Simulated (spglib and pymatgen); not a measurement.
**SrCrF6 in R-3m**

Space group R-3m, hexagonal axes (No. 166); a = b = 7.1067 Å, c = 6.8185 Å, α = β = 90.00°, γ = 120.00°

| atom | site | symmetry | x | y | z |
|---|---|---|---|---|---|
| Sr | 3b | -3m | 0.0000 | 0.0000 | 0.5000 |
| Cr | 3a | -3m | 0.0000 | 0.0000 | 0.0000 |
| F | 18h | .m | 0.1188 | 0.2376 | 0.1607 |

**Question.** Decompose the zone-centre vibrations into irreducible representations and say which are IR or Raman active.

**Answer.** Point group -3m, 8 atoms in the primitive cell, 24 modes. Γ = 2A1g + A2g + 3Eg + A1u + 4A2u + 5Eu. Acoustic: A2u + Eu. IR active: 3A2u + 4Eu. Raman active: 2A1g + 3Eg. Silent: A2g + A1u. (Labels as in phonopy's character tables, standard setting.)

Structure: Materials Project mp-554332, relaxed with DFT. By spglib and pymatgen, symprec 0.01 Å.
